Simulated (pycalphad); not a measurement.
# Phase fractions of Al-90.78W (wt.%)

Source of the numbers: pycalphad with the COST 507 light-alloy database (1999); pressure 1 atm. The database dates from 1999; later assessments differ in places, in temperatures and in the compounds included. Phase fractions are per mole of atoms.

```csv
T (°C),AL2W,BCC_A2,AL7W3,AL77W23,AL4W
1577,0.540,0.460,-,-,-
1527,0.535,0.465,-,-,-
1477,0.529,0.471,-,-,-
1427,0.521,0.479,-,-,-
1377,0.511,0.489,-,-,-
1327,-,0.533,0.467,-,-
1277,-,0.607,-,-,0.393
1227,-,0.599,-,-,0.401
1177,-,0.591,-,-,0.409
1127,-,0.584,-,-,0.416
1077,-,0.577,-,-,0.423
1027,-,0.571,-,-,0.429
977,-,0.566,-,-,0.434
927,-,0.560,-,-,0.440
877,-,0.555,-,-,0.445
827,-,0.550,-,-,0.450
777,-,0.546,-,-,0.454
727,-,0.541,-,-,0.459
677,-,0.537,-,-,0.463
627,-,0.533,-,-,0.467
577,-,0.529,-,-,0.471
527,-,0.525,-,-,0.475
477,-,0.521,-,-,0.479
427,-,0.517,-,-,0.483
377,-,0.514,-,-,0.486
327,-,0.510,-,-,0.490
277,-,0.507,-,-,0.493
227,-,0.503,-,-,0.497
```

Database names, with the compositions (at.%) that they take in these runs: AL2W: Al 67 W 33; AL7W3: Al 70 W 30; AL77W23: Al 77 W 23; AL4W: Al 80 W 20. BCC_A2 is bcc.
